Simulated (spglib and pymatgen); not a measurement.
## Cu3Pt in Pm-3m

Space group Pm-3m (No. 221); a = b = c = 3.683 Å, α = β = γ = 90.00°

```
atom  site  symmetry       x       y       z
----  ----  --------  ------  ------  ------
Cu      3c    4/mm.m  0.0000  0.5000  0.5000
Pt      1a      m-3m  0.0000  0.0000  0.0000
```

In the conventional cell, repeated periodically, the Cu atom at (0.0000, 0.5000, 0.5000) of the first cell is removed; no atom relaxes.

Question: What space group results, and how do the sites split?

Answer: Tetragonal, point group 4/mmm (order 16, from 48), Pearson symbol tP3. Geometry alone; nothing is said of energy. Sites in one of the equivalent settings:

Space group P4/mmm (No. 123); a = 3.6831 Å, b = 3.6831 Å, c = 3.6831 Å, α = 90.00°, β = 90.00°, γ = 90.00°

| atom | site | symmetry | x | y | z |
|---|---|---|---|---|---|
| Cu | 2e | mmm. | 0.0000 | 0.5000 | 0.5000 |
| Pt | 1a | 4/mmm | 0.0000 | 0.0000 | 0.0000 |

The structure is the DFT-relaxed one (GGA, GGA+U or r2SCAN) of Materials Project entry mp-12086. Analysis: spglib and pymatgen, 0.01 Å.
